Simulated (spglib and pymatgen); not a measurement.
Tm₄Ni₂C₅: a form to analyse

Space group Pmm2 (No. 25); a = 3.5493 Å, b = 11.4080 Å, c = 3.6421 Å, α = 90.00°, β = 90.00°, γ = 90.00°

| atom | site | symmetry | x | y | z |
|---|---|---|---|---|---|
| Tm | 2h | m.. | 0.5000 | 0.2034 | 0.4985 |
| Tm | 1d | mm2 | 0.5000 | 0.5000 | 0.7890 |
| Tm | 1a | mm2 | 0.0000 | 0.0000 | 0.0013 |
| Ni | 2g | m.. | 0.0000 | 0.3845 | 0.2999 |
| C | 2g | m.. | 0.0000 | 0.2287 | 0.0010 |
| C | 2g | m.. | 0.0000 | 0.3330 | 0.8008 |
| C | 1c | mm2 | 0.5000 | 0.0000 | 0.5079 |

Q: List the spots of the zero-order Laue zone for the beam along [112].

A: one of each Friedel pair, out to 0.99 1/Å (kinematic intensities, thin crystal, no double diffraction; above 0.5 % of the strongest):

```
hkl      g (1/Å)  d (Å)  I (%)
-------  -------  -----  -----
1 -1 0     0.295  3.389    0.9
0 2 -1     0.326  3.070     88
1 1 -1     0.403  2.481    100
1 -3 1     0.473  2.113    7.1
2 0 -1     0.627  1.595    4.6
0 4 -2     0.652  1.535     36
1 3 -2     0.671  1.491    8.5
2 -4 1     0.718  1.392     20
1 -5 2     0.757  1.321     31
2 2 -2     0.806  1.241     12
3 -3 0     0.885  1.130     59
3 -1 -1    0.893  1.120     24
2 -6 2     0.946  1.057    1.2
1 5 -3     0.975  1.026     34
0 6 -3     0.977  1.023    5.8
3 -5 1     0.991  1.009     27
```

Structure: Materials Project mp-1205529, relaxed with DFT. Worked out with spglib and pymatgen to 0.01 Å.
